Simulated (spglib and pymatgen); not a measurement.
```cif
data_Cl3CsYb
_chemical_formula_sum 'Cs1 Yb1 Cl3'
_space_group_name_H-M_alt 'Pm-3m'
_space_group_IT_number 221
_space_group_name_Hall '-P 4 2 3'
_cell_length_a 5.42572
_cell_length_b 5.42572
_cell_length_c 5.42572
_cell_angle_alpha 90.000
_cell_angle_beta 90.000
_cell_angle_gamma 90.000
loop_
_atom_site_label
_atom_site_type_symbol
_atom_site_symmetry_multiplicity
_atom_site_Wyckoff_symbol
_atom_site_fract_x
_atom_site_fract_y
_atom_site_fract_z
_atom_site_occupancy
Cs1 Cs 1 a 0.00000 0.00000 0.00000 1
Yb1 Yb 1 b 0.50000 0.50000 0.50000 1
Cl1 Cl 3 c 0.00000 0.50000 0.50000 1
```

**Question.** Decompose the zone-centre vibrations into irreducible representations and say which are IR or Raman active.

**Answer.** Point group m-3m, 5 atoms in the primitive cell, 15 modes. Γ = 4T1u + T2u. Acoustic: T1u. IR active: 3T1u. Raman active: none. Silent: T2u. (Labels as in phonopy's character tables, standard setting.)

Coordinates from mp-1070599 of the Materials Project (computed, not measured). By spglib and pymatgen, symprec 0.01 Å.
